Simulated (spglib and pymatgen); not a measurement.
SbS in P-1

```cif
data_S2Sb2
_chemical_formula_sum 'Sb2 S2'
_space_group_name_H-M_alt 'P-1'
_space_group_IT_number 2
_space_group_name_Hall '-P 1'
_cell_length_a 3.86944
_cell_length_b 5.00789
_cell_length_c 10.36245
_cell_angle_alpha 83.907
_cell_angle_beta 87.939
_cell_angle_gamma 89.419
loop_
_atom_site_label
_atom_site_type_symbol
_atom_site_symmetry_multiplicity
_atom_site_Wyckoff_symbol
_atom_site_fract_x
_atom_site_fract_y
_atom_site_fract_z
_atom_site_occupancy
Sb1 Sb 2 i 0.26907 0.80763 0.42131 1
S1 S 2 i 0.23851 0.57549 0.63834 1
```

Decompose the zone-centre vibrations into irreducible representations and say which are IR or Raman active.

Point group -1, 4 atoms in the primitive cell, 12 modes. Γ = 6Ag + 6Au. Acoustic: 3Au. IR active: 3Au. Raman active: 6Ag. Silent: none. (Labels as in phonopy's character tables, standard setting.)

The structure is the DFT-relaxed one (GGA, GGA+U or r2SCAN) of Materials Project entry mp-1065860. By spglib and pymatgen, symprec 0.01 Å.
